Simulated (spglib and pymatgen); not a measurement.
Space group Pnma (No. 62); a = 13.6103 Å, b = 10.2703 Å, c = 8.9494 Å, α = 90.00°, β = 90.00°, γ = 90.00°

| atom | site | symmetry | x | y | z |
|---|---|---|---|---|---|
| Sr | 8d | 1 | 0.4215 | 0.0403 | 0.1916 |
| Sr | 4c | .m. | 0.2254 | 0.7500 | 0.3225 |
| Sr | 4c | .m. | 0.0047 | 0.7500 | 0.0359 |
| Sr | 4c | .m. | 0.2067 | 0.2500 | 0.3480 |
| Bi | 4c | .m. | 0.0151 | 0.2500 | 0.5760 |
| Bi | 8d | 1 | 0.1710 | 0.0117 | 0.0634 |

Q: How many optical modes are there at Γ, of which symmetry, and which show in IR and Raman spectra?

A: Point group mmm, 32 atoms in the primitive cell, 96 modes. Γ = 14Ag + 10B1g + 14B2g + 10B3g + 10Au + 14B1u + 10B2u + 14B3u. Acoustic: B1u + B2u + B3u. IR active: 13B1u + 9B2u + 13B3u. Raman active: 14Ag + 10B1g + 14B2g + 10B3g. Silent: 10Au. (Labels as in phonopy's character tables, standard setting.)

Structure: Materials Project mp-1197242, relaxed with DFT. Worked out with spglib and pymatgen to 0.01 Å.
